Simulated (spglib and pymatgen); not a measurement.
```cif
data_C2Ga2Ti4
_chemical_formula_sum 'Ti4 Ga2 C2'
_space_group_name_H-M_alt 'P63/mmc'
_space_group_IT_number 194
_space_group_name_Hall '-P 6c 2c'
_cell_length_a 3.07046
_cell_length_b 3.07046
_cell_length_c 13.33673
_cell_angle_alpha 90.000
_cell_angle_beta 90.000
_cell_angle_gamma 120.000
loop_
_atom_site_label
_atom_site_type_symbol
_atom_site_symmetry_multiplicity
_atom_site_Wyckoff_symbol
_atom_site_fract_x
_atom_site_fract_y
_atom_site_fract_z
_atom_site_occupancy
Ti1 Ti 4 f 0.33333 0.66667 0.08596 1
Ga1 Ga 2 d 0.66667 0.33333 0.25000 1
C1 C 2 a 0.00000 0.00000 0.00000 1
```

### Question
How many optical modes are there at Γ, of which symmetry, and which show in IR and Raman spectra?

### Answer
Point group 6/mmm, 8 atoms in the primitive cell, 24 modes. Γ = A1g + 2B1g + E1g + 2E2g + 3A2u + 2B2u + 3E1u + 2E2u. Acoustic: A2u + E1u. IR active: 2A2u + 2E1u. Raman active: A1g + E1g + 2E2g. Silent: 2B1g + 2B2u + 2E2u. (Labels as in phonopy's character tables, standard setting.)

### Question
Can this crystal be polar, piezoelectric or chiral, and how many independent tensor components has it?

### Answer
Point group: 6/mmm
Centre of inversion: yes
Chiral (Sohncke) group: no
Spontaneous polarisation: forbidden
Dielectric tensor: 2 independent; non-zero ε11, ε22, ε33
Piezoelectric tensor: all zero
Elastic tensor: 5 independent; non-zero C11, C12, C13, C22, C23, C33, C44, C55, C66

(Cartesian frame: a along x, b in the xy plane; Voigt indices.)

Structure: Materials Project mp-12537, relaxed with DFT. Analysis: spglib and pymatgen, 0.01 Å.
